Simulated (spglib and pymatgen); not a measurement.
# ScMn2 structure problem

ScMn2: hexagonal, a = 5.3424 Å, b = 5.3424 Å, c = 8.2347 Å, α = 90.00°, β = 90.00°, γ = 120.00°.

**Question.** Give the spacings of the planes (031) and (233) and the angle between them.

**Answer.** d(031) = 1.516 Å, d(233) = 0.990 Å, angle between normals 24.8°; both lie in the zone [3 1 -3].

**Question.** Compute d for (1 -1 0) and (001) and their interplanar angle.

**Answer.** d(1 -1 0) = 4.627 Å, d(001) = 8.235 Å, angle between normals 90.0°; both lie in the zone [-1 -1 0].

**Question.** Compute d for (2 3 -2) and (3 -2 2) and their interplanar angle.

**Answer.** d(2 3 -2) = 1.028 Å, d(3 -2 2) = 1.610 Å, angle between normals 84.5°; both lie in the zone [2 -10 -13].

Structure: Materials Project mp-2039, relaxed with DFT. (spglib and pymatgen; tolerance 0.01 Å.)
